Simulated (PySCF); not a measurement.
Ga(H)(Me)(vinyl) (C₃H₇Ga), SMILES [CH]([GaH][CH3])=C.

The structure is a stationary point at r2SCAN-D4/def2-SVP. The structure was generated by enumeration; whether it is a known compound was not checked. Other conformers were not sampled.

Calculation: TDDFT-PBE/def2-SVPD (PySCF).

Vertical excitations. Isolated molecule, no solvent. State labels are in the subgroup Cs.

```csv
state,symmetry,energy (eV),λ (nm),f,main pairs
S1,A",4.38,283,0.000,HOMO→LUMO 97 %
S2,A",4.52,274,0.000,HOMO−1→LUMO 97 %
S3,A',5.40,229,0.137,HOMO−2→LUMO 87 %
S4,A",6.20,200,0.000,HOMO→LUMO+1 97 %
S5,A",6.38,194,0.005,HOMO−1→LUMO+1 97 %
S6,A',6.39,194,0.036,HOMO→LUMO+2 97 %
S7,A',6.65,186,0.019,HOMO−1→LUMO+2 95 %
S8,A",6.70,185,0.021,HOMO−2→LUMO+2 99 %
S9,A",6.92,179,0.007,HOMO−3→LUMO 95 %
S10,A',7.01,177,0.016,HOMO→LUMO+3 96 %
T1,A',3.94,315,0,HOMO−2→LUMO 93 %
T2,A",4.02,308,0,HOMO→LUMO 99 %
T3,A",4.27,290,0,HOMO−1→LUMO 99 %
T4,A',5.86,212,0,HOMO−2→LUMO+1 92 %
```
Triplets are in the Tamm–Dancoff approximation, which puts them higher than full response would, so one can lie above its singlet here.
